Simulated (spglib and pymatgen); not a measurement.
## Ba(ZnP)$_{2}$: a form to analyse

An unreduced description of a crystal follows.

```yaml
crystal:
  lattice:
    - [-2.05105, -4.51393, 2.76703]
    - [9.70656, 1.12096, 9.02359]
    - [3.20545, 2.26593, 6.07249]
  atoms:
    - { symbol: Ba, position: [0.27052, 0.45813, 0.66699] }
    - { symbol: Ba, position: [0.77052, 0.95813, 0.66699] }
    - { symbol: P, position: [0.77052, 0.60033, 0.66699] }
    - { symbol: P, position: [0.27052, 0.10033, 0.66699] }
    - { symbol: P, position: [0.77052, 0.31593, 0.66699] }
    - { symbol: P, position: [0.27052, 0.81593, 0.66699] }
    - { symbol: Zn, position: [0.02052, 0.45813, 0.16699] }
    - { symbol: Zn, position: [0.02052, 0.95813, 0.16699] }
    - { symbol: Zn, position: [0.52052, 0.95813, 0.16699] }
    - { symbol: Zn, position: [0.52052, 0.45813, 0.16699] }
```

Question: Reduce this cell to its standard setting and name the space group.

Answer: Tetragonal, point group 4/mmm, Pearson symbol tI10; the primitive cell holds 5 atoms. Sites, in one of the equivalent choices of origin:

Space group I4/mmm (No. 139); a = 4.015 Å, b = 4.015 Å, c = 13.300 Å, α = 90.00°, β = 90.00°, γ = 90.00°

| atom | site | symmetry | x | y | z |
|---|---|---|---|---|---|
| Ba | 2a | 4/mmm | 0.0000 | 0.0000 | 0.0000 |
| Zn | 4d | -4m2 | 0.0000 | 0.5000 | 0.2500 |
| P | 4e | 4mm | 0.0000 | 0.0000 | 0.3578 |

Structure: Materials Project mp-7426, relaxed with DFT. Analysis: spglib and pymatgen, 0.01 Å.
